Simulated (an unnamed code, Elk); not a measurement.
# Dielectric function and optical constants of InF (model structure), part 3 of 3

Aim: the dielectric function of InF (model structure), and the optical constants that follow from it. The structure is a model built here, which may or may not match a known phase. It was built so: All Cl replaced by F in the Cmc2_1 structure of InCl. The cell is first relaxed with the unnamed code.

Elk 11.2.3 (patched build); DFT, PBE, all-electron APW+lo, Dirac cores, scalar-relativistic bands, independent-particle optical response without local fields.

So far. Step 3 (Ground state): There is a gap, 1.57 eV on this mesh (points off the mesh can give less), so no carriers' term is needed.

### 4. Independent particles (continued)

Table of Re ε by photon energy:

| photon energy (eV) | E ∥ x | E ∥ y | E ∥ z |
| --- | --- | --- | --- |
| 0.0 | 5.51 | 5.04 | 4.75 |
| 0.5 | 5.60 | 5.10 | 4.80 |
| 1.0 | 5.87 | 5.34 | 4.98 |
| 1.5 | 6.44 | 5.88 | 5.33 |
| 2.0 | 7.38 | 6.07 | 5.90 |
| 2.5 | 9.67 | 6.96 | 7.13 |
| 3.0 | 10.8 | 9.00 | 10.4 |
| 3.5 | 0.126 | 6.24 | 6.31 |
| 4.0 | -1.90 | 1.13 | -0.0346 |
| 4.5 | 0.219 | -0.142 | -1.60 |
| 5.0 | -1.82 | -0.560 | -0.484 |
| 5.5 | 0.0755 | -0.157 | -0.0413 |
| 6.0 | 0.984 | 0.565 | 0.141 |
| 6.5 | 0.788 | 0.522 | 0.511 |
| 7.0 | 0.315 | 0.352 | 0.627 |
| 7.5 | 0.472 | 0.147 | 0.391 |
| 8.0 | 0.824 | 0.258 | 0.569 |
| 8.5 | 0.725 | 0.0135 | 0.477 |
| 9.0 | 0.438 | 0.165 | 0.332 |
| 9.5 | 0.291 | 0.189 | 0.357 |
| 10.0 | 0.178 | 0.411 | 0.499 |
| 10.5 | 0.320 | 0.519 | 0.669 |
| 11.0 | 0.247 | 0.567 | 0.650 |
| 11.5 | 0.262 | 0.514 | 0.528 |
| 12.0 | 0.438 | 0.395 | 0.574 |
| 12.5 | 0.568 | 0.535 | 0.638 |
| 13.0 | 0.726 | 0.678 | 0.814 |
| 13.5 | 0.854 | 0.808 | 0.883 |
| 14.0 | 0.904 | 0.871 | 1.02 |
| 14.5 | 0.891 | 0.915 | 1.05 |
| 15.0 | 0.981 | 1.00 | 1.22 |
| 15.5 | 1.01 | 0.979 | 1.17 |
| 16.0 | 1.03 | 0.995 | 1.14 |
| 16.5 | 0.826 | 0.865 | 0.958 |
| 17.0 | 0.850 | 0.842 | 0.828 |
| 17.5 | 0.811 | 0.870 | 0.831 |
| 18.0 | 0.799 | 0.817 | 0.824 |
| 18.5 | 0.823 | 0.826 | 0.826 |
| 19.0 | 0.804 | 0.831 | 0.824 |
| 19.5 | 0.786 | 0.842 | 0.807 |
| 20.0 | 0.786 | 0.814 | 0.717 |
| 20.5 | 0.715 | 0.777 | 0.649 |
| 21.0 | 0.694 | 0.680 | 0.598 |
| 21.5 | 0.737 | 0.722 | 0.681 |

The reflectivity at normal incidence has structure finer than the step of the table below, so its rows give means over 1 eV, whole bins alone (the curve runs from 0 to 21.9 eV). Peaks (eV: height): E ∥ x 3.7: 54.3, 5.1: 42.5, 6.9: 16.2, 9.7: 15.5; E ∥ y 4.3: 35.8; E ∥ z 4.3: 41.0.

Table of reflectivity at normal incidence by photon energy; means over each step:

| photon energy (eV) | E ∥ x (%) | E ∥ y (%) | E ∥ z (%) |
| --- | --- | --- | --- |
| 1 | 17.4 | 15.9 | 14.6 |
| 2 | 22.0 | 18.4 | 17.7 |
| 3 | 36.9 | 27.3 | 28.8 |
| 4 | 40.2 | 34.6 | 39.0 |
| 5 | 32.2 | 29.1 | 28.5 |
| 6 | 10.7 | 18.1 | 17.4 |
| 7 | 14.4 | 17.4 | 12.2 |
| 8 | 9.76 | 17.0 | 11.3 |
| 9 | 12.8 | 14.8 | 11.6 |
| 10 | 13.4 | 8.58 | 6.83 |
| 11 | 11.4 | 6.56 | 5.46 |
| 12 | 5.74 | 6.45 | 4.21 |
| 13 | 1.75 | 2.16 | 1.43 |
| 14 | 1.35 | 1.27 | 0.896 |
| 15 | 1.33 | 1.42 | 1.49 |
| 16 | 2.32 | 2.12 | 2.88 |
| 17 | 2.52 | 2.27 | 3.41 |
| 18 | 2.27 | 2.15 | 2.73 |
| 19 | 2.16 | 1.95 | 2.65 |
| 20 | 2.30 | 2.22 | 3.43 |
| 21 | 2.00 | 2.35 | 2.97 |

The loss function −Im 1/ε at q → 0 has structure finer than the step of the table below, so its rows give means over 1 eV, whole bins alone (the curve runs from 0 to 21.9 eV). Peaks (eV: height): E ∥ x 5.5: 0.819, 11.4: 1.46, 20.8: 0.673; E ∥ y 9.6: 1.07, 12.0: 1.15, 20.8: 0.724; E ∥ z 9.8: 0.965, 11.5: 0.912, 20.8: 0.897.

Values under the direct gap are tails of Lorentzian lines. Loss function −Im 1/ε at q → 0 against energy loss; means over each step:

| energy loss (eV) | E ∥ x | E ∥ y | E ∥ z |
| --- | --- | --- | --- |
| 1 | 0.00359 | 0.00466 | 0.00314 |
| 2 | 0.0122 | 0.0215 | 0.00904 |
| 3 | 0.0443 | 0.0411 | 0.0340 |
| 4 | 0.194 | 0.129 | 0.124 |
| 5 | 0.376 | 0.271 | 0.343 |
| 6 | 0.507 | 0.427 | 0.523 |
| 7 | 0.507 | 0.450 | 0.530 |
| 8 | 0.530 | 0.577 | 0.607 |
| 9 | 0.576 | 0.845 | 0.772 |
| 10 | 0.835 | 0.971 | 0.882 |
| 11 | 1.10 | 0.869 | 0.783 |
| 12 | 1.13 | 1.05 | 0.856 |
| 13 | 0.566 | 0.642 | 0.500 |
| 14 | 0.452 | 0.448 | 0.334 |
| 15 | 0.402 | 0.410 | 0.310 |
| 16 | 0.456 | 0.465 | 0.419 |
| 17 | 0.563 | 0.540 | 0.576 |
| 18 | 0.576 | 0.547 | 0.581 |
| 19 | 0.563 | 0.530 | 0.574 |
| 20 | 0.613 | 0.576 | 0.704 |
| 21 | 0.609 | 0.647 | 0.754 |

Refractive index n and extinction k against photon energy:

| photon energy (eV) | n, E ∥ x | k, E ∥ x | n, E ∥ y | k, E ∥ y |
| --- | --- | --- | --- | --- |
| 0 | 2.35 | 0 | 2.24 | 0 |
| 2 | 2.72 | 0.139 | 2.47 | 0.173 |
| 4 | 1.11 | 1.77 | 2.10 | 1.81 |
| 6 | 1.18 | 0.639 | 1.18 | 0.911 |
| 8 | 1.11 | 0.647 | 1.04 | 0.903 |
| 10 | 0.811 | 0.693 | 0.826 | 0.521 |
| 12 | 0.732 | 0.313 | 0.749 | 0.408 |
| 14 | 0.977 | 0.226 | 0.958 | 0.217 |
| 16 | 1.06 | 0.313 | 1.04 | 0.305 |
| 18 | 0.937 | 0.282 | 0.948 | 0.284 |
| 20 | 0.929 | 0.279 | 0.948 | 0.290 |

At chosen wavelengths:

| wavelength (nm) | n x | k x | R (%) x | 1/α x | n y | k y | R (%) y | 1/α y |
| --- | --- | --- | --- | --- | --- | --- | --- | --- |
| 1550 | 2.39 | 0.018 | 16.9 | 6.7 µm | 2.29 | 0.017 | 15.3 | 7.2 µm |
| 800 | 2.55 | 0.055 | 19.1 | 1.2 µm | 2.44 | 0.106 | 17.6 | 603 nm |
| 532 | 2.94 | 0.198 | 24.4 | 213 nm | 2.55 | 0.189 | 19.3 | 224 nm |
| 450 | 3.53 | 0.671 | 32.6 | 53 nm | 2.86 | 0.327 | 23.8 | 110 nm |
| 405 | 3.57 | 1.386 | 37.4 | 23 nm | 3.12 | 0.628 | 28.1 | 51 nm |
| 365 | 2.89 | 2.379 | 44.4 | 12 nm | 3.01 | 1.337 | 32.6 | 22 nm |
| 248 | 0.94 | 1.645 | 41.9 | 12 nm | 1.29 | 1.495 | 31.0 | 13 nm |

Below the direct gap, k and the depth come from the tails of the Lorentzian lines, not from transitions.

Rows near the edge hang on the gap, which this functional as a rule makes too small, and phonon-assisted absorption is left out.

### 5. What came out

| Quantity | Value |
| --- | --- |
| electronic dielectric constant ε∞, mean over x, y and z (by symmetry where fewer were run) (independent particles) | 5.10 |
| main peak of Im epsilon, first axis | 3.29 eV |
| centre of weight of the strongest loss peak in the window, first axis | 11.3 eV |

In words: At this level (PBE, independent particles) InF has a mean ε∞ = 5.10 and n = 2.39 at 1550 nm (E ∥ x), and Im ε peaks at 3.3 eV (E ∥ x). The cell grew by 40.8 % in volume. On the mesh the gap is 1.57 eV and the least direct gap 1.57 eV. Distinct maxima of Im ε, read by a parabola through the highest points, lie at 3.29 eV (14), 4.78 eV (4.6) and 6.46 eV (2.3) for E ∥ x. The static values by axis are 5.51 (x), 5.04 (y), 4.75 (z). Excitons and phonon-assisted transitions are missing, and so are local fields; PBE gaps are as a rule too small, which pulls the onset down and ε∞ up. Spin-orbit coupling is left out although heavy atoms are present. The sum runs over mesh points, so small or evenly spaced maxima can still be ripples of the mesh. The cell grew by 41 % in the relaxation, which can come from the guessed start or, where layers or molecules are weakly bound, from the missing dispersion term; a larger cell lowers ε. Besides steps told in other documents, this task had 3 steps that ran out of time; those not told in a step above aren't shown.

Measured cost of this study's runs, whether or not they are used above (InF, 4 atoms), all on 4 threads of Arm Neoverse N1, shared host:

| program | run | level | k-mesh | cutoff | wall time |
| --- | --- | --- | --- | --- | --- |
| unnamed code | cell relaxation | PBE | 7×7×6 | 420 eV | 2.6 min |

Each time is that of one step. Some steps read the files of earlier runs, which need not all be listed here.

[Hosts, paths, dates, database ids (printed as entryN), source tags and the programs' standing remarks are cut or masked in the printed files.]
